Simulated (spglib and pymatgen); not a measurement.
Film: YZnCuP2, P3m1 (No. 156), a = b = 3.9555 Å, c = 6.5315 Å, α = β = 90.00°, γ = 120.00°.

Substrate: Pt, Fm-3m (No. 225), a = b = c = 3.9432 Å, α = β = γ = 90.00°; face (001).

Problem. How well do low-index faces of YZnCuP2 match Pt (001)? Give a small common cell within about 3 % in length and 1 % in angle.

Solution. Several could match; the one computed here: lattice matching after Zur and McGill, cells up to 250 Å², about 3 % in length and 1 % in angle, strain as put on the film; geometry alone, chemistry at the interface ignored.

```json
[
 {"film face": "(001)", "film meshes": "8", "substrate meshes": "14", "area (Å²)": "108.8", "side 1 (Å)": "3.94", "side 2 (Å)": "27.60", "angle (°)": "90.0", "strain 1 (%)": "-0.3", "strain 2 (%)": "+0.7"},
 {"film face": "(100)", "film meshes": "3", "substrate meshes": "10", "area (Å²)": "77.7", "side 1 (Å)": "3.94", "side 2 (Å)": "19.72", "angle (°)": "90.0", "strain 1 (%)": "-0.3", "strain 2 (%)": "+0.6"},
 {"film face": "(110)", "film meshes": "none", "substrate meshes": "–", "area (Å²)": "–", "side 1 (Å)": "–", "side 2 (Å)": "–", "angle (°)": "–", "strain 1 (%)": "–", "strain 2 (%)": "–"},
 {"film face": "(012)", "film meshes": "3", "substrate meshes": "14", "area (Å²)": "108.8", "side 1 (Å)": "3.94", "side 2 (Å)": "27.60", "angle (°)": "90.0", "strain 1 (%)": "-0.3", "strain 2 (%)": "-2.8"}
]
```

Pt: The structure is the DFT-relaxed one (GGA, GGA+U or r2SCAN) of Materials Project entry mp-126.

The structure is the DFT-relaxed one (GGA, GGA+U or r2SCAN) of Materials Project entry mp-1215705. (spglib and pymatgen; tolerance 0.01 Å.)
